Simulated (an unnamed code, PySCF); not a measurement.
Molecule: NaH, net charge 0, singlet state. 
Coordinates optimised at B3LYP-D3(BJ)/def2-TZVP (unnamed code):
```xyz
2

Na     0.0000     0.0000    -0.1568
H      0.0000     0.0000     1.7252
```

Dipole moments at this geometry, in debye (magnitudes).

| level | program | dipole (D) |
|---|---|---|
| HF/def2-TZVPD | PySCF | 6.94 |
| BP86/def2-TZVPD | PySCF | 5.91 |
| TPSS/def2-TZVPD | PySCF | 6.10 |
| B3LYP/def2-TZVPD | unnamed code | 5.99 |
| TPSSh/def2-TZVPD | PySCF | 6.23 |
| r2SCANh/def2-TZVPD | unnamed code | (withheld) |
| r2SCAN0/def2-TZVPD | unnamed code | 6.50 |
| PW6B95/def2-TZVPD | PySCF | 6.14 |
| M06-2X/def2-TZVPD | PySCF | 6.44 |
| HSE06/def2-TZVPD | unnamed code | 6.15 |
| CAM-B3LYP/def2-TZVPD | unnamed code | 6.24 |
| LC-wPBE/def2-TZVPD | unnamed code | 6.68 |
| wB97X-V/def2-TZVPD | unnamed code | 6.55 |
| CCSD(T)/def2-SVPD | unnamed code | (withheld) |

Some entries are withheld; supply them.


- r2SCANh/def2-TZVPD, dipole (D): 6.40
- CCSD(T)/def2-SVPD, dipole (D): 6.62
